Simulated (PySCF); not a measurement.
C₃H₇FOSi, SMILES C[SiH2][C@@H](F)C=O. Geometry: PBE-D3(BJ)/def2-SVP. The structure was generated by enumeration; whether it is a known compound was not checked. Other conformers were not sampled.

Computed equilibrium geometry at PBE-D3(BJ)/def2-SVP (PySCF confirms it by a frequency run) as a Z-matrix (one conformer of several):
```
Si
H 1 1.5016
H 1 1.5036 2 109.74
C 1 1.8820 2 113.06 3 -124.81
H 4 1.1083 1 109.39 2 -171.00
H 4 1.1083 5 108.54 1 121.48
H 4 1.1085 5 108.28 6 117.40
C 1 1.9391 2 108.08 3 116.31
F 8 1.3996 1 107.66 2 173.04
H 8 1.1154 9 109.45 1 117.96
C 8 1.5083 10 109.16 9 -120.86
O 11 1.2150 8 124.14 10 -53.13
H 11 1.1349 12 123.11 8 177.80
```
Charge 0, spin multiplicity 1.
